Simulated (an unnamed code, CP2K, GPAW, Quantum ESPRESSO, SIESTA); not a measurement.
# Code comparison for CdIn (P1, 2 atoms in the cell)

Self-consistent single point.

```
CdIn
1.0
    3.14011     0.00000     0.00000
   -1.57005     2.71942     0.00000
    0.00000     0.00000     5.77185
Cd In
1 1
Direct
  0.01603   0.01812   0.49114
  0.65064   0.31521   0.00886
```

Shared settings, as the unnamed code writes them: kpoints.mp_grid.grid = 8 8 4; scf.occupations.method = fermi_dirac; scf.occupations.width = 0.05 eV. Potentials and cutoffs stand in the table.

| code | model | pressure (GPa) | largest force (eV/Å) | cutoff |
|---|---|---|---|---|
| CP2K | LDA (Pade form), GPW, DZVP-MOLOPT-SR-GTH basis, GTH-PADE potentials (GTH_POTENTIALS) | -2.60 | 0.141 | grid 500 Ry |
| GPAW | LDA (Perdew-Wang 92), GPAW PAW datasets LDA (gpaw-data 1.0.1) | -3.78 | 0.120 | 550 eV |
| SIESTA | LDA PW92, numerical atomic orbitals DZP, PseudoDojo LDA standard norm-conserving potentials (rewritten from UPF to PSML) | -5.23 | 0.094 | grid 350 Ry |
| Quantum ESPRESSO | LDA (PZ), GBRV 1.5 ultrasoft (LDA) pseudopotentials | -4.00 | 0.127 | 40 Ry |
| unnamed code | LDA (PW92), PAW files made with PBE | -3.26 | 0.125 | default |

The spread over the programs that give each value: pressure within 2.63 GPa; largest force within 0.047 eV/Å.

CP2K and SIESTA use small atom-centred bases, whose incompleteness enters pressures, forces and empty levels differently from a plane-wave cutoff. The unnamed code's pressure is given at a fixed set of plane waves, as the other plane-wave codes print theirs. The same LDA comes in different parametrisations, which differ slightly. In the pressure, CP2K (by 1.18) and SIESTA (by 1.45) lie more than 1 GPa from the median of the plane-wave programs.

The starting cell comes from a database of computed structures (which also holds hypothetical and non-ambient phases and stackings), without a prior relaxation at this level. Its atoms were displaced at random from the sites of space group no. 187.

Left out of this page: Elk (not drawn, or without a comparable value).

Keys are those of the unnamed code.
